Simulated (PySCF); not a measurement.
Gas-phase reaction: 2 SiCl3F + Si + 4 F ⇌ 3 SiCl2F2

Method: PySCF energies plus ideal-gas RRHO corrections (1 bar). † marks an energy on the PBE0/def2-TZVP geometry and frequencies; other levels use their own. MP2 and CCSD(T) freeze the core. 6-31G* has spherical d functions here. Open shells (unrestricted): Si (multiplicity 3, electronic degeneracy 9), F (multiplicity 2, electronic degeneracy 6); the rest are closed-shell singlets. Spin-orbit splitting is ignored; it lowers the true energy and changes the entropy of Si, F. MP2 isn't extrapolated to the basis-set limit; its ΔH°(298 K) is -2255.6 kJ in def2-SVP and -2435.3 kJ in def2-TZVPP. CCSD(T) isn't extrapolated to the basis-set limit; its ΔH°(298 K) is -2127.5 kJ in def2-SVP and -2303.5 kJ in def2-TZVPP. The harmonic model lacks anharmonicity and excited electronic states, which grow with temperature; levels with a mode under 35 cm⁻¹ are left out.

| level | ΔE electronic, kJ | ΔH°(298 K), kJ | ΔS°(298 K), J/K | ΔG°(2500 K), kJ |
|---|---|---|---|---|
| BLYP/def2-TZVP† | -2339 | -2321 | -505 | -1027 |
| CCSD(T)/def2-SVP† | -2145 | -2127 | -505 | -833 |
| HF/6-31G* | -1727 | -1707 | -507 | -403 |
| HF/def2-TZVP† | -1789 | -1772 | -505 | -477 |
| M06-2X/def2-TZVP† | -2394 | -2377 | -505 | -1082 |
| MP2/def2-TZVPP† | -2453 | -2435 | -505 | -1141 |
| PBE/def2-SVP | -2347 | -2331 | -502 | -1048 |
| r2SCAN/def2-TZVP† | -2377 | -2360 | -505 | -1066 |
| LDA/def2-TZVP† | -2734 | -2717 | -505 | -1423 |
| ωB97M-V/def2-TZVP† | -2372 | -2354 | -505 | -1060 |
| ωB97X-V/def2-TZVP† | -2370 | -2352 | -505 | -1058 |
ΔH° is lowest at LDA/def2-TZVP† and highest at HF/6-31G*. No reference value is set beside these.
